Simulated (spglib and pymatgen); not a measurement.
## Sm₃SbO₇ structure problem

```cif
data_O28Sb4Sm12
_chemical_formula_sum 'Sm12 Sb4 O28'
_space_group_name_H-M_alt 'C2221'
_space_group_IT_number 20
_space_group_name_Hall 'C 2c 2'
_cell_length_a 7.63672
_cell_length_b 10.81347
_cell_length_c 7.67924
_cell_angle_alpha 90.000
_cell_angle_beta 90.000
_cell_angle_gamma 90.000
loop_
_atom_site_label
_atom_site_type_symbol
_atom_site_symmetry_multiplicity
_atom_site_Wyckoff_symbol
_atom_site_fract_x
_atom_site_fract_y
_atom_site_fract_z
_atom_site_occupancy
Sm1 Sm 4 a 0.49430 0.00000 0.00000 1
Sm2 Sm 8 c 0.26580 0.26640 0.25080 1
Sb1 Sb 4 a 0.99850 0.00000 0.00000 1
O1 O 8 c 0.19410 0.12400 0.47270 1
O2 O 8 c 0.19340 0.12290 0.02910 1
O3 O 4 b 0.00000 0.37060 0.25000 1
O4 O 4 b 0.00000 0.63600 0.25000 1
O5 O 4 b 0.00000 0.06550 0.75000 1
```

Q: List the strongest reflections for Cu Kα radiation (λ = 1.54184 Å).

A: Simulated powder pattern, Cu Kα, λ = 1.54184 Å (kinematic, ideal powder, no thermal factors, no anomalous dispersion; the 30 strongest lines at most, above 1 %, up to 2θ = 90°):

```tsv
2θ (°)	I/Imax (%)	hkl
18.32	2.2	(111)
20.09	2.8	(021)
28.51	98	(022)
28.62	100	(220)
33.09	46	(202)
33.14	21	(040)
42.64	4.0	(241)
47.35	17	(004)
47.53	58	(242)
47.63	14	(400)
56.27	30	(224)
56.40	12	(062)
56.46	38	(422)+(260)
57.83	2.5	(261)
59.01	9.2	(044)
59.25	9.4	(440)
69.43	8.5	(404)
69.55	3.5	(080)
76.48	5.9	(026)
76.70	9.7	(264)
76.86	9.2	(462)
76.96	4.9	(620)
78.88	4.6	(206)
79.12	8.4	(444)
79.21	6.3	(282)
79.30	4.3	(602)
88.27	9.0	(246)
88.46	3.6	(084)
88.66	3.0	(480)
88.68	6.6	(642)
```

Coordinates from mp-1191597 of the Materials Project (computed, not measured). By spglib and pymatgen, symprec 0.01 Å.
